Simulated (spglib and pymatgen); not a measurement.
Simulated powder pattern, Cu Kα1, λ = 1.54056 Å (kinematic, ideal powder, no thermal factors, no anomalous dispersion; the 14 strongest lines at most, above 1 %, up to 2θ = 90°):

```
2θ (°)  I/Imax (%)
------  ----------
7.28            43
9.87            34
11.97           10
12.57           13
28.99          100
29.42           46
36.80          9.6
40.25           15
41.02           33
42.53           29
42.66           19
52.67           18
60.08          8.7
69.79          7.8
```

Task: Which structure gives this pattern?
(A) PrSi2Ru, P2₁/m (No. 11), a = 4.4985 Å, b = 4.0954 Å, c = 8.3223 Å, α = γ = 90.00°, β = 102.27°
(B) PrSiRu, P4/nmm, origin choice 1 (No. 129), a = b = 4.2254 Å, c = 7.0511 Å, α = β = γ = 90.00°
(C) PrB2Ru3, P6/mmm (No. 191), a = b = 5.5862 Å, c = 3.0524 Å, α = β = 90.00°, γ = 120.00°
(D) Pr3RuBr3, P2₁/m (No. 11), a = 8.9673 Å, b = 4.2357 Å, c = 12.1481 Å, α = γ = 90.00°, β = 92.88°

Result: D, Pr3RuBr3, P2₁/m (No. 11), a = 8.9673 Å, b = 4.2357 Å, c = 12.1481 Å, α = γ = 90.00°, β = 92.88°

Other candidates: PrSi2Ru, DFT-relaxed, Materials Project mp-31083; PrB2Ru3, DFT-relaxed, Materials Project mp-5939; PrSiRu, DFT-relaxed, Materials Project mp-8654.

The structure is the DFT-relaxed one (GGA, GGA+U or r2SCAN) of Materials Project entry mp-1209743. Analysis: spglib and pymatgen, 0.01 Å.
